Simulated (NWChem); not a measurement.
A series in which one site is exchanged, each optimised at PBE0/def2-SVP with NWChem, gas phase unless a solvent is named. All stand in one matching conformer (torsions within 35°), which need not be the lowest. This build's default masses of Se (78.918 u) and Br (79.917 u) are each other's, which moves their modes by up to 0.6 %.

A: [BeH][CH](C)C (C$_{3}$H$_{8}$Be; site = Be)
B: CC(C)[SeH] (C₃H₈Se; site = Se)
C: [MgH][CH](C)C (C$_{3}$H$_{8}$Mg; site = Mg)
D: C[CH](C)[ZnH] (C$_{3}$H$_{8}$Zn; site = Zn)

Rank them by lowest singlet excitation, B3LYP/def2-SVPD, TDA (eV), lowest first.

C (4.26), B (4.69), D (4.88), A (5.42)
